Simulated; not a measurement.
# Band edges and screening of capped honeycombs of CC

How do lattice constant, gap, band edges against the vacuum and out-of-plane screening change with the capping atoms?

Set-up. Plane waves with PAW datasets (the program's set soft_2), PBE with D3(BJ) or D4 dispersion as listed, spin-polarised where a moment is listed. Cell and atoms are relaxed, then single points with 18 Å of vacuum and a dipole correction give the bands along the symmetry path and the vacuum levels; the slope of the dipole p over the fields up to 0.1 V/Å along the normal (atoms held, so electronic screening alone; stronger fields, where run, are left out of the fit) is quoted as p/(ε₀AE), the thickness of a perfect conductor with the same dipole.

What came out:

| layer | upper / lower face | dispersion | moment (μB a cell) | a (Å) | gap (eV) | ionisation energy (eV) | affinity (eV) | work function (eV) | vacuum step (eV) | outer atoms apart (Å) | equivalent conductor (Å) |
| --- | --- | --- | --- | --- | --- | --- | --- | --- | --- | --- | --- |
| H-CC-F chair | H / F | D3 | - | 2.57 | 2.60 | 3.58 | 0.98 | - | −4.81 | 2.95 | 3.37 |
| F-CC-F chair | F / F | D3 | - | 2.60 | 3.20 | 7.69 | 4.49 | - | 0.00 | 3.24 | 3.45 |
| H-CC-Cl chair | H / Cl | D3 | - | 2.75 | 0.42 | 1.36 | 0.94 | - | −2.07 | 3.33 | 4.51 |
| Cl-CC-Cl chair | Cl / Cl | D3 | - | 2.90 | 1.51 | 3.85 | 2.35 | - | 0.00 | 4.01 | 5.46 |

What this shows: The rows are sorted by lattice constant, from 2.57 Å (H-CC-F chair) to 2.90 Å (Cl-CC-Cl chair). All of the 4 layers have a gap over 0.05 eV, from 0.42 eV (H-CC-Cl chair) to 3.20 eV (F-CC-F chair). The equivalent conductor thickness less the distance between the outer atoms runs from +0.2 to +1.5 Å. Ionisation energies on the upper face run from 1.36 eV (H-CC-Cl chair) to 7.69 eV (F-CC-F chair). Layers without a mirror or inversion between their faces carry a dipole and a step between the vacuum levels, largest in H-CC-F chair, 4.81 eV.

**Limits.** PBE gaps usually lie under quasiparticle gaps, and spin-orbit coupling and excitons are left out. The layers are built from prototypes, and no phonons were run to test their stability; OH-capped layers and open-shell layers run without spin are not listed. Edges and work functions are for the upper face; the vacuum step is the upper vacuum level less the lower. In the names of the capped layers the first cap sits on the first backbone element, on the upper face. The table is a selection: not every member that was run is listed.

Measured cost of this study's runs, whether or not they are used above (PBE-D3(BJ), 4 atoms, cutoff 420 eV), on shared hosts:

| run | formula | k-mesh | hardware | runs | wall time |
| --- | --- | --- | --- | --- | --- |
| cell relaxation | HC2F | 18×18×1 | 2 threads of Arm Neoverse V1 | 1 | 48 s |
| SCF, bands and DOS | HC2F | 24×24×1 | 2 threads of Arm Neoverse V1 | 1 | 10 s |
| SCF and bands | HC2F | 24×24×1 | 2 threads of Arm Neoverse V1 | 2 | 11 s each |
| cell relaxation | CF | 18×18×1 | 2 threads of Arm Neoverse N1 | 1 | 58 s |
| SCF, bands and DOS | CF | 24×24×1 | 2 threads of Arm Neoverse N1 | 1 | 19 s |
| SCF and bands | CF | 24×24×1 | 2 threads of Arm Neoverse N1 | 2 | 21 s each |
| cell relaxation | HC2Cl | 18×18×1 | 2 threads of Arm Neoverse V2 | 1 | 59 s |
| SCF, bands and DOS | HC2Cl | 24×24×1 | 2 threads of Arm Neoverse V2 | 1 | 8.8 s |
| SCF and bands | HC2Cl | 24×24×1 | 2 threads of Arm Neoverse V2 | 2 | 10 s each |
| cell relaxation | CCl | 18×18×1 | 2 threads of Intel Xeon Platinum 8488C (Sapphire Rapids) | 1 | 44 s |
| SCF, bands and DOS | CCl | 24×24×1 | 2 threads of Intel Xeon Platinum 8488C (Sapphire Rapids) | 1 | 9.2 s |
| SCF and bands | CCl | 24×24×1 | 2 threads of Intel Xeon Platinum 8488C (Sapphire Rapids) | 2 | 9.6 to 9.9 s each |
